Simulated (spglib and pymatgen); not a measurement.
Lu3AlN: cubic, a = 4.6031 Å, b = 4.6031 Å, c = 4.6031 Å, α = 90.00°, β = 90.00°, γ = 90.00°.

Question: Give the spacings of the planes (232) and (032) and the angle between them.

Answer: d(232) = 1.116 Å, d(032) = 1.277 Å, angle between normals 29.0°; both lie in the zone [0 -2 3].

Question: Compute d for (112) and (131) and their interplanar angle.

Answer: d(112) = 1.879 Å, d(131) = 1.388 Å, angle between normals 42.4°; both lie in the zone [-5 1 2].

Question: Give the spacings of the planes (132) and (-2 3 1) and the angle between them.

Answer: d(132) = 1.230 Å, d(-2 3 1) = 1.230 Å, angle between normals 50.0°; both lie in the zone [-3 -5 9].

Coordinates from mp-1017627 of the Materials Project (computed, not measured). By spglib and pymatgen, symprec 0.01 Å.
